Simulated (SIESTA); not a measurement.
# How far to go with the k-point mesh: Li2O (I4mm, 3 atoms in the cell)

```
Li2O
1.0
    0.00000     2.29845     2.29845
    2.29845     0.00000     2.29845
    2.29845     2.29845     0.00000
Li O
2 1
Direct
  0.25000   0.25000   0.25000
  0.75000   0.75000   0.75000
  0.01088   0.01088   0.98912
```

Method: SIESTA 5.4.2 with LDA PW92, numerical atomic orbitals DZP, PseudoDojo LDA standard norm-conserving potentials (rewritten from UPF to PSML).

Base settings: XC.functional = LDA; XC.authors = PW92; potentials = PseudoDojo LDA standard; PAO.BasisSize = DZP; PAO.EnergyShift = 0.005 Ry; MeshCutoff = 300 Ry; kgrid.MonkhorstPack = 6 6 6; OccupationFunction = FD; ElectronicTemperature = 232.09 K; PAO.Polarization.NonPerturbative = true.

The second cell is the first with its lattice scaled by 0.98.

Only quantities that move along the ladder and can be compared are tabulated.

The starting cell has typed, rounded lattice constants, without a prior relaxation at this level. Its lattice was rescaled by up to half a per cent. One atom was moved a little off its site on purpose. Values carry the incompleteness of an atom-centred basis. In the base run, with a pressure of about -4 GPa the cell is away from its equilibrium volume at this level.

| kgrid.MonkhorstPack | free energy less the last step's (meV/atom) | energy of the compressed cell less the first (meV/atom) | pressure (GPa) | largest difference of a force vector from the last step's (eV/Å) | gap on the mesh (eV) |
|---|---|---|---|---|---|
| 2 2 2 | 147.01 | 2.85 | -1.78 | 0.096 | 4.653 |
| 3 3 3 | 4.56 | -3.87 | -3.75 | 0.004 | 5.368 |
| 4 4 4 | 0.80 | -3.03 | -3.58 | 0.001 | 4.930 |
| 5 5 5 | 0.10 | -4.36 | -4.01 | 0.001 | 5.384 |
| 6 6 6 | -0.11 | -3.84 | -3.88 | 0.000 | 4.934 |
| 7 7 7 | 0.05 | -3.96 | -3.90 | 0.000 | 5.159 |
| 8 8 8 | -0.01 | -3.94 | -3.91 | 0.000 | 4.934 |
| 9 9 9 | 0.00 | -3.95 | -3.90 | 0.000 | 5.066 |
| 11 11 11 | 0.00 | -3.95 | -3.90 | 0.000 | 5.021 |
| 13 13 13 | 0.00 | -3.95 | -3.90 | 0.000 | 4.996 |
| 14 14 14 | 0.00 | -3.95 | -3.90 | 0.000 | 4.934 |
| 18 18 18 | 0.00 | -3.95 | -3.90 | 0.000 | 4.934 |
| 22 22 22 | 0.00 | -3.95 | -3.90 | 0.000 | 4.934 |

Coarsest kgrid.MonkhorstPack that holds the pressure within 0.5 GPa of the last step, with all finer ones: 3 3 3; the step before is off by 2.1 GPa.

Coarsest kgrid.MonkhorstPack that holds the energy of the compressed cell less the first within 1 meV/atom of the last step, with all finer ones: 3 3 3; the step before is off by 6.8 meV/atom.

The energy difference between the two cells stays within 1 meV/atom of the last step's from 3 3 3 on, the total only from 4 4 4 on: much of the error is common to both cells and cancels.

The gap on the mesh jumps up and down from mesh to mesh; it is no smooth measure of convergence.
